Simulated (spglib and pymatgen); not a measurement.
**HfZrCN in R3m**

Space group R3m, hexagonal axes (No. 160); a = b = 3.2752 Å, c = 16.0849 Å, α = β = 90.00°, γ = 120.00°

| atom | site | symmetry | x | y | z |
|---|---|---|---|---|---|
| Zr | 3a | 3m | 0.0000 | 0.0000 | 0.4987 |
| Hf | 3a | 3m | 0.0000 | 0.0000 | 0.0010 |
| C | 3a | 3m | 0.0000 | 0.0000 | 0.7479 |
| N | 3a | 3m | 0.0000 | 0.0000 | 0.2524 |

Decompose the zone-centre vibrations into irreducible representations and say which are IR or Raman active.

Point group 3m, 4 atoms in the primitive cell, 12 modes. Γ = 4A1 + 4E. Acoustic: A1 + E. IR active: 3A1 + 3E. Raman active: 3A1 + 3E. Silent: none. (Labels as in phonopy's character tables, standard setting.)

State what symmetry allows for the dielectric, piezoelectric and elastic tensors.


```
Quantity                                                                                               Value
------------------------  ----------------------------------------------------------------------------------
Point group                                                                                               3m
Centre of inversion                                                                                       no
Chiral (Sohncke) group                                                                                    no
Spontaneous polarisation                                                               allowed, components z
Dielectric tensor                                                      2 independent; non-zero ε11, ε22, ε33
Piezoelectric tensor                          4 independent; non-zero d15, d16, d21, d22, d24, d31, d32, d33
Elastic tensor            6 independent; non-zero C11, C12, C13, C14, C22, C23, C24, C33, C44, C55, C56, C66
```

(Cartesian frame: a along x, b in the xy plane; Voigt indices.)

Structure: Materials Project mp-1224228, relaxed with DFT. Worked out with spglib and pymatgen to 0.01 Å.
